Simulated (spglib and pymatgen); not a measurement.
Space group P2₁ (No. 4); a = 6.643 Å, b = 7.703 Å, c = 9.604 Å, α = 90.00°, β = 93.39°, γ = 90.00°

```json
[
 {"atom": "Na", "site": "2a", "symmetry": "1", "x": "0.3027", "y": "0.0348", "z": "0.4927"},
 {"atom": "Sb", "site": "2a", "symmetry": "1", "x": "0.1877", "y": "0.7524", "z": "0.0162"},
 {"atom": "P", "site": "2a", "symmetry": "1", "x": "0.3101", "y": "0.3355", "z": "0.1813"},
 {"atom": "P", "site": "2a", "symmetry": "1", "x": "0.1943", "y": "0.5510", "z": "0.3142"},
 {"atom": "S", "site": "2a", "symmetry": "1", "x": "0.6577", "y": "0.9499", "z": "0.0135"},
 {"atom": "S", "site": "2a", "symmetry": "1", "x": "0.0549", "y": "0.1284", "z": "0.8115"},
 {"atom": "S", "site": "2a", "symmetry": "1", "x": "0.1347", "y": "0.4519", "z": "0.4963"},
 {"atom": "S", "site": "2a", "symmetry": "1", "x": "0.4077", "y": "0.7371", "z": "0.3000"},
 {"atom": "S", "site": "2a", "symmetry": "1", "x": "0.0912", "y": "0.1439", "z": "0.1730"},
 {"atom": "S", "site": "2a", "symmetry": "1", "x": "0.5679", "y": "0.2418", "z": "0.2691"}
]
```

### Question
Which lines does a powder of this crystal give with Cu Kα radiation (λ = 1.54184 Å)?

### Answer
Simulated powder pattern, Cu Kα, λ = 1.54184 Å (kinematic, ideal powder, no thermal factors, no anomalous dispersion; the 30 strongest lines at most, above 1 %, up to 2θ = 90°):

| 2θ (°) | I/Imax (%) | hkl |
|---|---|---|
| 9.22 | 100 | (001) |
| 14.75 | 13 | (011) |
| 15.79 | 36 | (-1 0 1) |
| 17.65 | 40 | (110) |
| 19.57 | 11 | (-1 1 1) |
| 20.32 | 32 | (111) |
| 23.09 | 14 | (020) |
| 24.91 | 38 | (021) |
| 26.26 | 16 | (112) |
| 28.10 | 16 | (-1 2 1) |
| 28.63 | 11 | (121) |
| 30.31 | 18 | (-2 1 1) |
| 31.30 | 24 | (211) |
| 31.90 | 8.1 | (-2 0 2) |
| 32.27 | 27 | (-1 2 2) |
| 32.52 | 35 | (-1 1 3) |
| 33.77 | 10 | (202) |
| 33.91 | 25 | (113) |
| 34.01 | 15 | (-2 1 2) |
| 35.78 | 16 | (212) |
| 36.54 | 11 | (023) |
| 36.56 | 13 | (-2 2 1) |
| 37.53 | 14 | (004) |
| 37.56 | 21 | (130) |
| 41.31 | 7.8 | (222) |
| 42.56 | 11 | (132) |
| 50.35 | 8.2 | (-3 2 2) |
| 55.21 | 9.3 | (-2 1 5) |
| 55.73 | 8.1 | (043) |
| 56.81 | 12 | (410) |

The structure is the DFT-relaxed one (GGA, GGA+U or r2SCAN) of Materials Project entry mp-561303. Analysis: spglib and pymatgen, 0.01 Å.
